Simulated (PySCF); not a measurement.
BHN, SMILES [B]=N (connectivity only; charge and spin as stated), charge +1, multiplicity 1.

Geometry: ωB97X-D3(BJ)/def2-TZVPD. The spin state was assumed, not searched. The isomer is the one that the SMILES or the coordinates give; other isomers of the formula were not compared.

Lowest vertical singlet excitation by several levels in PySCF, with rough processor times relative to the cheapest run on one machine. Each run also gave further roots (ADC and EOM-CCSD ionised and attached states too); roots are paired by order and the bases differ. EOM-CCSD serves as a yardstick, not as the true value; all levels that ended soundly for this molecule are listed, with differences from unrounded values.

```json
[
 {"level": "ADC(2)/aug-cc-pVDZ", "relative cost": "1"},
 {"level": "TDDFT-PBE/def2-TZVPD", "relative cost": "2"},
 {"level": "EOM-CCSD/aug-cc-pVDZ", "relative cost": "4"},
 {"level": "TDDFT-B3LYP/def2-TZVPD", "relative cost": "4"},
 {"level": "TDDFT-M06-2X/def2-TZVPD", "relative cost": "20"}
]
```

Computed S1 at each level and its distance from EOM-CCSD:
```csv
level,S1 (eV),S1 minus EOM-CCSD (eV)
ADC(2)/aug-cc-pVDZ,0.12,-0.30
TDDFT-PBE/def2-TZVPD,0.49,0.07
EOM-CCSD/aug-cc-pVDZ,0.42,0.00
TDDFT-B3LYP/def2-TZVPD,0.47,0.05
TDDFT-M06-2X/def2-TZVPD,0.28,-0.15
```
